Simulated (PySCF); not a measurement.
Gas-phase reaction: 2 SF2 = 2 SF + F2

Energies from PySCF, thermal terms from the rigid-rotor harmonic-oscillator model, ideal gas at 1 bar. Table values come from the NASA 1993 polynomials. † marks an energy on the PBE0/def2-TZVP geometry and frequencies; other levels use their own. MP2 and CCSD(T) freeze the core. 6-31G* has spherical d functions here. Open shells (unrestricted): SF (multiplicity 2, electronic degeneracy 4); the rest are closed-shell singlets. Spin-orbit splitting is ignored; it lowers the true energy and changes the entropy of SF. B3LYP is the form with VWN-RPA correlation. For this reaction the table lies outside the span of B3LYP, CCSD(T), M06-2X, MP2, PBE0, r2SCAN, ωB97M-V, ωB97X-V in their largest bases here; which side is off was not settled. MP2 isn't extrapolated to the basis-set limit; its ΔH°(298 K) is 529.2 kJ in def2-SVP and 612.8 kJ in def2-TZVPP. CCSD(T) isn't extrapolated to the basis-set limit; its ΔH°(298 K) is 495.9 kJ in def2-SVP and 571.7 kJ in def2-TZVPP. The harmonic model lacks anharmonicity and excited electronic states, which grow with temperature; levels with a mode under 35 cm⁻¹ are left out. The table's entry may be an old estimate for SF2, SF (not checked at source).

```
level                ΔH°(298 K), kJ  minus table  ΔG°(1200 K), kJ
-------------------  --------------  -----------  ---------------
table                         619.2            -            449.7
B3LYP/def2-TZVP†              572.4        -46.8            402.3
CCSD(T)/def2-SVP†             495.9       -123.3            325.9
CCSD(T)/def2-TZVPP†           571.7        -47.5            401.6
HF/6-31G*                     461.5       -157.7            289.5
MP2/def2-SVP†                 529.2        -90.0            359.1
PBE/def2-SVP                  536.7        -82.5            369.3
PBE0/def2-SVP†                533.4        -85.8            363.3
r2SCAN/def2-TZVP†             587.3        -31.9            417.2
LDA/def2-TZVP†                671.8         52.6            501.7
```
